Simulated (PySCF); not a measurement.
Gas-phase reaction: 4 SnHCl3 + 3 SnH3F ⇌ SnHF3 + 6 SnH2Cl2

Method: PySCF energies (xtb for GFN2) plus ideal-gas RRHO corrections (1 bar). † marks an energy on the PBE0/def2-TZVP geometry and frequencies; other levels use their own. CCSD(T) freezes the core. All species are closed-shell singlets. Sn: scalar-relativistic def2 core potential, no spin-orbit coupling. SnHCl3, SnH3F, SnHF3, SnH2Cl2: computed as isolated molecules; such fragments, hydroxides, amides, oligomers or adducts are transient or little studied in the gas. CCSD(T) isn't extrapolated to the basis-set limit.

| level | ΔH°(298 K), kJ |
|---|---|
| CCSD(T)/def2-SVP† | (withheld) |
| CCSD(T)/def2-TZVPP† | -23 |
| GFN2-xTB | (withheld) |
| PBE/def2-TZVP† | -24 |
| r2SCAN/def2-TZVP† | -24 |

### Question
Complete the blanks.

### Answer

- CCSD(T)/def2-SVP†, ΔH°(298 K), kJ: -15
- GFN2-xTB, ΔH°(298 K), kJ: 21
